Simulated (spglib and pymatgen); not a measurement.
Input:

```
Cs2RbNdCl6
1.0
    0.00000     5.81225     5.81225
    5.81225     0.00000     5.81225
    5.81225     5.81225     0.00000
Cs Rb Nd Cl
2 1 1 6
Direct
  0.75000   0.75000   0.75000
  0.25000   0.25000   0.25000
  0.50000   0.50000   0.50000
  0.00000   0.00000   0.00000
  0.76598   0.23402   0.23402
  0.23402   0.76598   0.76598
  0.23402   0.76598   0.23402
  0.76598   0.23402   0.76598
  0.23402   0.23402   0.76598
  0.76598   0.76598   0.23402
```

Task: Determine the space group and list the independent atoms.

Result: Cubic, point group m-3m, Pearson symbol cF40; the primitive cell holds 10 atoms. Sites, in one of the equivalent choices of origin:

Space group Fm-3m (No. 225); a = 11.6245 Å, b = 11.6245 Å, c = 11.6245 Å, α = 90.00°, β = 90.00°, γ = 90.00°

```csv
atom,site,symmetry,x,y,z
Cs,8c,-43m,0.2500,0.2500,0.2500
Rb,4b,m-3m,0.5000,0.5000,0.5000
Nd,4a,m-3m,0.0000,0.0000,0.0000
Cl,24e,4m.m,0.0000,0.0000,0.2340
```

Coordinates from mp-1112123 of the Materials Project (computed, not measured). Analysis: spglib and pymatgen, 0.01 Å.
